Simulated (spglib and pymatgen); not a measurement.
Simulated powder pattern, Co Kα, λ = 1.79026 Å (kinematic, ideal powder, no thermal factors, no anomalous dispersion; the 14 strongest lines at most, above 1 %, up to 2θ = 90°):

```tsv
2θ (°)	I/Imax (%)
17.05	35
24.52	25
29.75	49
35.39	13
38.92	100
39.53	24
50.25	44
52.81	10
59.50	23
61.79	28
65.89	19
73.27	7.7
75.48	12
83.57	9.5
```

Q: Which structure gives this pattern?
(A) Rb2TcCl6, Fm-3m (No. 225), a = b = c = 10.0136 Å, α = β = γ = 90.00°
(B) Rb2Ni3S4, Fmmm (No. 69), a = 5.8621 Å, b = 9.9371 Å, c = 13.7585 Å, α = β = γ = 90.00°
(C) RbNiCl3, P6₃/mmc (No. 194), a = b = 6.9728 Å, c = 5.8895 Å, α = β = 90.00°, γ = 120.00°
(D) RbNiBr3, P6₃/mmc (No. 194), a = b = 7.3562 Å, c = 6.2321 Å, α = β = 90.00°, γ = 120.00°

A: C, RbNiCl3, P6₃/mmc (No. 194), a = b = 6.9728 Å, c = 5.8895 Å, α = β = 90.00°, γ = 120.00°

Other candidates: Rb2Ni3S4, DFT-relaxed, Materials Project mp-1079718; Rb2TcCl6, DFT-relaxed, Materials Project mp-1209302; RbNiBr3, DFT-relaxed, Materials Project mp-27409.

Coordinates from mp-23486 of the Materials Project (computed, not measured). Analysis: spglib and pymatgen, 0.01 Å.
